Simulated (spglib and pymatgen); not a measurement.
Input:

```xyz
4
Lattice="3.8495 0.0000 0.0000 0.0000 1.9272 5.0905 0.0000 -1.9272 5.0905" Properties=species:S:1:pos:R:3 pbc="T T T"
Zr     0.0000     0.0000     1.4602
Zr     1.9247     0.0000     8.7179
Al     0.0000     0.0000     4.2817
Si     1.9247     0.0000     5.9022
```

### Question
Find the space group, the conventional cell and the occupied Wyckoff positions.

### Answer
Orthorhombic, point group mm2, Pearson symbol oS8; the primitive cell holds 4 atoms. Sites, in one of the equivalent choices of origin:

Space group Amm2 (No. 38); a = 3.8495 Å, b = 3.8545 Å, c = 10.1810 Å, α = β = γ = 90.00°

```
atom  site  symmetry       x       y       z
----  ----  --------  ------  ------  ------
Zr      2a       mm2  0.0000  0.0000  0.1434
Zr      2b       mm2  0.5000  0.5000  0.3563
Al      2a       mm2  0.0000  0.0000  0.4206
Si      2b       mm2  0.5000  0.5000  0.0797
```

Structure: Materials Project mp-1215490, relaxed with DFT. (spglib and pymatgen; tolerance 0.01 Å.)
